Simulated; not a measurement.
Input and output of a self-consistent single point for a (001) slab of In (cut from a parent of space group no. 139; 4 atoms in the cell) (unnamed code).

Level of theory: PBE (plane waves, PAW; the unnamed code).

```
In
1.0
    3.25947     0.00000     0.00000
    0.00000     3.25947     0.00000
    0.00000     0.00000    19.47880
In
4
Direct
  0.99271   0.00280   0.43575
  0.49773   0.49956   0.30906
  0.00507   0.99506   0.68994
  0.50449   0.50259   0.56525
```

Reference input (self-consistent single point, DFT, PBE, plane waves, default PAW files): basis.ecutwfc = 420 eV; kpoints.mp_grid.grid = 7 7 1; hamiltonian.xc = pbe; hamiltonian.pseudopotentials = {kind: paw} (the program's default PAW files); scf.occupations.method = cold; scf.occupations.width = 0.1 eV. This run's input differs from it in these lines:

```diff
@@ -21,4 +21,4 @@
   occupations:
-    method: cold
-    width: 0.1 eV
+    method: methfessel_paxton
+    width: 0.05 eV
 output:
```

Log, with long lists cut:

```
SCF iter   1: F=—  HF=-22390.970003 eV  |F-HF|=—  |Δ(HF+E_count)|=         —  Δρ=1.47e-3  dr2=2.55e-2  ethr=1.77e-3  ⟨swp⟩=6.5  Hψ=3397  notcnv=0
all-band conjugate gradients solve this SCF's bands
preconditioner: auto → LDOS
SCF iter   2: F=—  HF=-22390.964462 eV  |F-HF|=—  |Δ(HF+E_count)|=   5.54e-3  S|Δr|=    0.00e0  Δρ=1.31e-3  dr2=7.81e-3  ethr=4.90e-5  ⟨swp⟩=2.3  Hψ=1800  notcnv=0  defer=33
   [... lines left out ...]
SCF iter   9: F=—  HF=-22390.962670 eV  |F-HF|=—  |Δ(HF+E_count)|=   2.77e-8  S|Δr|=    0.00e0  Δρ=4.69e-6  dr2=8.66e-7  ethr=3.51e-9  ⟨swp⟩=1.5  Hψ=790  notcnv=0  defer=33
SCF iter  10: F=—  HF=-22390.962670 eV  |F-HF|=—  |Δ(HF+E_count)|=   3.23e-8  S|Δr|=    0.00e0  Δρ=2.81e-6  dr2=2.66e-7  ethr=1.67e-9  ⟨swp⟩=1.0  Hψ=767  notcnv=0  defer=33
SCF iter  11: F=-22390.962670 eV  HF=-22390.962670 eV  |F-HF|=5.85e-8  |Δ(HF+E_count)|=   7.94e-9  S|Δr|=    0.00e0  Δρ=2.27e-6  dr2=5.97e-8  ethr=1.92e-10  ⟨swp⟩=9.8  Hψ=3434  notcnv=0
SCF 1 converged in 11 iterations: F = -22390.962670 eV  dr2 = 5.97e-8
Stability not checked (fill_not_monotonic)
Free energy (F): -22390.962670 eV
Internal energy: -22390.961312 eV  (E = F + TS)
E sigma→0 (E₀):  -22390.962330 eV
Entropy (-TS):   -0.001358 eV (-0.339 meV/atom)
Fermi energy:    3.337024 eV
--- Forces (eV/Å), atoms counted from 1 ---
  atom   1  In     0.01038614    -0.00120070     0.28771041
  atom   2  In    -0.00605563     0.00179101    -0.21403157
  atom   3  In     0.00194575     0.00674152     0.27335960
  atom   4  In    -0.00627601    -0.00733226    -0.34704625
--- Stress (GPa, compression-positive) ---
       -0.485113      -0.000003       0.006764
       -0.000003      -0.484339       0.008104
        0.006764       0.008104       0.777612
  P = ⅓ Tr σ = -0.0639 GPa (-0.639 kbar)
  The stress holds the Pulay correction. Without it, at fixed plane waves, as pw.x and ABINIT print it: P = -0.0857 GPa
```

The run converged in 11 iterations. Against the reference run the free energy hardly moves (within 1 meV/atom) and the largest force goes from 0.336 to 0.347 eV/Å.

The starting cell comes from a database of computed structures (which also holds hypothetical and non-ambient phases and stackings), without a prior relaxation at this level. The slab is cut from that crystal, and its faces are unrelaxed. Its atoms were displaced at random.

Keys are those of the unnamed code.
